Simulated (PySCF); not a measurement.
Gas-phase reaction: 2 GaBr + 3 H2 ⇌ Ga2H6 + Br2

Energies from PySCF, thermal terms from the rigid-rotor harmonic-oscillator model, ideal gas at 1 bar. † marks an energy on the PBE0/def2-TZVP geometry and frequencies; other levels use their own. CCSD(T) freezes the core. 6-31G* has spherical d functions here. All species are closed-shell singlets. B3LYP is the form with VWN-RPA correlation. Br, Ga: all electrons, no relativistic terms. Ga2H6: computed as isolated molecules; such fragments, hydroxides, amides, oligomers or adducts are transient or little studied in the gas. CCSD(T) isn't extrapolated to the basis-set limit; its ΔH°(298 K) is 234.2 kJ in def2-SVP and 219.1 kJ in def2-TZVPP. The harmonic model lacks anharmonicity and excited electronic states, which grow with temperature; levels with a mode under 35 cm⁻¹ are left out.

```tsv
level	ΔE electronic, kJ	ΔH°(298 K), kJ	ΔS°(298 K), J/K	ΔG°(1800 K), kJ
B3LYP/6-31G*	305	314	-351	946
BLYP/def2-TZVP†	308	321	-353	961
CCSD(T)/def2-SVP†	221	234	-353	873
CCSD(T)/def2-TZVPP†	206	219	-353	858
M06-2X/def2-TZVP†	257	270	-353	909
PBE0/def2-QZVP†	206	219	-353	858
PBE0/def2-SVP†	196	209	-353	848
PBE0/def2-TZVP	213	226	-353	865
r2SCAN/def2-TZVP†	204	217	-353	856
LDA/def2-TZVP†	121	134	-353	773
ωB97X-V/def2-TZVP†	197	210	-353	849
```
ΔH° is lowest at LDA/def2-TZVP† and highest at BLYP/def2-TZVP†. No reference value is set beside these.
